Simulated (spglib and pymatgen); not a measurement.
Space group Fm-3m (No. 225); a = 8.026 Å, b = 8.026 Å, c = 8.026 Å, α = 90.00°, β = 90.00°, γ = 90.00°

```json
[
 {"atom": "Sr", "site": "8c", "symmetry": "-43m", "x": "0.2500", "y": "0.2500", "z": "0.2500"},
 {"atom": "Zr", "site": "4b", "symmetry": "m-3m", "x": "0.5000", "y": "0.5000", "z": "0.5000"},
 {"atom": "Mn", "site": "4a", "symmetry": "m-3m", "x": "0.0000", "y": "0.0000", "z": "0.0000"},
 {"atom": "O", "site": "24e", "symmetry": "4m.m", "x": "0.0000", "y": "0.0000", "z": "0.2398"}
]
```

### Question
Expand the sites to the full conventional cell.

### Answer
40 atoms, in fractional coordinates:

| atom | x | y | z |
|---|---|---|---|
| Sr | 0.2500 | 0.2500 | 0.2500 |
| Sr | 0.2500 | 0.2500 | 0.7500 |
| Sr | 0.2500 | 0.7500 | 0.2500 |
| Sr | 0.2500 | 0.7500 | 0.7500 |
| Sr | 0.7500 | 0.2500 | 0.2500 |
| Sr | 0.7500 | 0.2500 | 0.7500 |
| Sr | 0.7500 | 0.7500 | 0.2500 |
| Sr | 0.7500 | 0.7500 | 0.7500 |
| Zr | 0.0000 | 0.0000 | 0.5000 |
| Zr | 0.0000 | 0.5000 | 0.0000 |
| Zr | 0.5000 | 0.0000 | 0.0000 |
| Zr | 0.5000 | 0.5000 | 0.5000 |
| Mn | 0.0000 | 0.0000 | 0.0000 |
| Mn | 0.0000 | 0.5000 | 0.5000 |
| Mn | 0.5000 | 0.0000 | 0.5000 |
| Mn | 0.5000 | 0.5000 | 0.0000 |
| O | 0.0000 | 0.0000 | 0.2398 |
| O | 0.0000 | 0.0000 | 0.7602 |
| O | 0.0000 | 0.2398 | 0.0000 |
| O | 0.0000 | 0.2602 | 0.5000 |
| O | 0.0000 | 0.5000 | 0.2602 |
| O | 0.0000 | 0.5000 | 0.7398 |
| O | 0.0000 | 0.7398 | 0.5000 |
| O | 0.0000 | 0.7602 | 0.0000 |
| O | 0.2398 | 0.0000 | 0.0000 |
| O | 0.2398 | 0.5000 | 0.5000 |
| O | 0.2602 | 0.0000 | 0.5000 |
| O | 0.2602 | 0.5000 | 0.0000 |
| O | 0.5000 | 0.0000 | 0.2602 |
| O | 0.5000 | 0.0000 | 0.7398 |
| O | 0.5000 | 0.2398 | 0.5000 |
| O | 0.5000 | 0.2602 | 0.0000 |
| O | 0.5000 | 0.5000 | 0.2398 |
| O | 0.5000 | 0.5000 | 0.7602 |
| O | 0.5000 | 0.7398 | 0.0000 |
| O | 0.5000 | 0.7602 | 0.5000 |
| O | 0.7398 | 0.0000 | 0.5000 |
| O | 0.7398 | 0.5000 | 0.0000 |
| O | 0.7602 | 0.0000 | 0.0000 |
| O | 0.7602 | 0.5000 | 0.5000 |

Coordinates from mp-1080730 of the Materials Project (computed, not measured). By spglib and pymatgen, symprec 0.01 Å.
